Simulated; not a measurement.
Species: C₆H₁₁, net charge 0, doublet state. It need not be the lowest isomer of its formula. 
Geometry from a B3LYP-D3(BJ)/def2-TZVP optimisation:
```xyz
17

C      2.0264    -0.8890     0.3675
C      0.6091    -0.4768     0.4579
C     -0.2711    -0.9119    -0.7403
C     -1.5480    -0.0702    -0.5972
C     -1.1096     1.2380     0.1155
C      0.3805     1.0500     0.4622
H      2.6616    -0.4691    -0.4031
H      2.4443    -1.6567     1.0028
H      0.1632    -0.8968     1.3663
H      0.2541    -0.6625    -1.6668
H     -0.4601    -1.9857    -0.7510
H     -2.0205     0.1201    -1.5614
H     -2.2792    -0.6042     0.0125
H     -1.2626     2.1157    -0.5132
H     -1.6986     1.3946     1.0203
H      1.0124     1.4966    -0.3108
H      0.6613     1.5078     1.4110
```
Charge 0, spin multiplicity 2.

Total electronic energies in hartree. Cores are frozen in the correlated levels unless marked. UHF or UKS for open shells. No spin-orbit coupling. No relativistic terms. CBS(X,Y): correlation extrapolated as X^-3; Hartree-Fock from the larger set. [CCSD(T)-MP2]/basis is that difference in the basis named.

| level | program | energy (Eh) |
|---|---|---|
| RI-HF/cc-pVQZ | unnamed code | -233.66039 |
| PBE-D3(BJ)/def2-TZVPD | unnamed code + dftd3 | ? |
| BLYP-D3(BJ)/def2-TZVPD | unnamed code + dftd3 | -235.16594 |
| BLYP-D4/def2-TZVPD | unnamed code + dftd4 | -235.16660 |
| revPBE-D3(BJ)/def2-TZVPD | unnamed code + dftd3 | -235.24279 |
| revPBE-D4/def2-TZVPD | unnamed code + dftd4 | -235.25231 |
| r2SCAN-D4/def2-TZVPD | unnamed code + dftd4 | -235.13926 |
| B3LYP/def2-TZVPD | unnamed code | -235.28998 |
| PBE0/STO-3G | unnamed code | -232.14030 |
| BHLYP-D3(BJ)/def2-TZVPD | unnamed code + dftd3 | -235.14940 |
| r2SCAN0-D4/def2-TZVPD | unnamed code + dftd4 | -235.12521 |
| HSE06/def2-TZVPD | unnamed code | -234.97783 |
| CAM-B3LYP-D4/def2-TZVPD | unnamed code + dftd4 | -235.15173 |
| LC-wPBE/def2-TZVPD | unnamed code | -235.13957 |
| wB97M-V/def2-TZVPD | unnamed code | ? |
| B2GP-PLYP-D3(BJ)/def2-TZVPD | unnamed code + dftd3 | -235.00516 |
| B2GP-PLYP/def2-TZVPD | unnamed code | -234.99756 |
| MP2/cc-pwCVTZ | unnamed code | -234.66435 |
| RI-MP2/cc-pVQZ | unnamed code | -234.72647 |
| RI-MP2/CBS(cc-pVTZ,cc-pVQZ) | unnamed code | -234.7717 |
| SCS-MP2/STO-3G | unnamed code | -231.14686 |
| CCSD(T)/6-31G* | unnamed code | -234.42029 |
| RI-MP2/CBS(cc-pVTZ,cc-pVQZ)+[CCSD(T)-MP2]/cc-pVTZ | unnamed code | -234.8768 |

What belongs in the gaps?


- PBE-D3(BJ)/def2-TZVPD, energy (Eh): -234.96035
- wB97M-V/def2-TZVPD, energy (Eh): -235.14813
